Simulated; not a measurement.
# Short convergence ladders for HfC (I4mm, 2 atoms in the cell)

```yaml
crystal:
  lattice:
    - [0.00000, 2.33160, 2.33160]
    - [2.33160, 0.00000, 2.33160]
    - [2.33160, 2.33160, 0.00000]
  atoms:
    - { symbol: Hf, position: [0.01072, 0.01072, 0.98928] }
    - { symbol: C, position: [0.50000, 0.50000, 0.50000] }
```

Base method: LDA (PW92), PAW files made with PBE (plane waves).

Base settings: basis.ecutwfc = 420 eV; kpoints.mp_grid.grid = 12 12 12; hamiltonian.xc = lda; hamiltonian.pseudopotentials = {kind: paw} (the program's default PAW files); scf.occupations.method = fermi_dirac; scf.occupations.width = 0.1 eV.

**The width of Gaussian smearing**

In this ladder: kpoints.mp_grid.grid = 20 20 20; scf.occupations.method = gaussian.

Narrow widths need finer meshes than wide ones, so the last steps can hold mesh noise.

```csv
scf.occupations.width,free energy less the last step's (meV/atom),energy extrapolated to zero width less the last step's (meV/atom)
1 eV,-42.71,6.87
0.5 eV,-9.04,0.80
0.3 eV,-2.95,0.25
0.2 eV,-1.18,0.15
0.1 eV,-0.20,0.04
0.05 eV,0.00,0.00
```

Widest scf.occupations.width that holds the energy extrapolated to zero width within 0.5 meV/atom of the last step, with all finer ones: 0.3 eV; the step before is off by 0.80 meV/atom.

Widest scf.occupations.width that holds the free energy within 0.5 meV/atom of the last step, with all finer ones: 0.1 eV; the step before is off by 1.2 meV/atom.

The extrapolation to zero width removes most of the smearing's effect on the energy.

**The width of cold smearing**

In this ladder: kpoints.mp_grid.grid = 20 20 20; scf.occupations.method = cold.

Narrow widths need finer meshes than wide ones, so the last steps can hold mesh noise.

| scf.occupations.width | free energy less the last step's (meV/atom) |
|---|---|
| 0.5 eV | 2.00 |
| 0.3 eV | 0.38 |
| 0.2 eV | 0.14 |
| 0.1 eV | 0.04 |
| 0.05 eV | 0.00 |

Widest scf.occupations.width that holds the free energy within 1 meV/atom of the last step, with all finer ones: 0.3 eV; the step before is off by 2.0 meV/atom.

On the base run: the starting cell has typed, rounded lattice constants, without a prior relaxation at this level. Its lattice was rescaled by up to half a per cent. One atom was moved a little off its site on purpose. In the base run, with a pressure of about -13 GPa the cell is away from its equilibrium volume at this level.

Keys are those of the program.
